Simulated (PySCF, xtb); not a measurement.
SiH₂I₂, SMILES I[SiH2]I.

The structure is a stationary point at B3LYP-D3(BJ)/def2-SVP. The isomer is the one that the SMILES or the coordinates give; other isomers of the formula were not compared. The def2 effective core potentials stand for the cores of I; spin–orbit coupling is left out.

Calculation: C-PCM-PBE0/def2-SVP run with PySCF.

The values are the electrostatic part of the solvation free energy, E(continuum) − E(gas) at the gas-phase geometry, in a cavity of scaled van der Waals radii (PySCF's table); cavitation and dispersion terms are not included. In vacuum the orbital gap is 6.17 eV. The dipole moment in vacuum is 1.02 D.

```json
[
 {"solvent": "water", "ε": "78.36", "ΔG(elec) (kcal/mol)": "-1.5", "dipole (D)": "1.49", "gap (eV)": "6.29"},
 {"solvent": "chlorobenzene", "ε": "5.70", "ΔG(elec) (kcal/mol)": "-1.2", "dipole (D)": "1.39", "gap (eV)": "6.27"},
 {"solvent": "tetrahydrofuran", "ε": "7.43", "ΔG(elec) (kcal/mol)": "-1.3", "dipole (D)": "1.41", "gap (eV)": "6.28"}
]
```

For comparison, GFN2-xTB/ALPB(water) (xtb, at the GFN2-xTB geometry, all terms of that model) gives -2.6 kcal/mol.
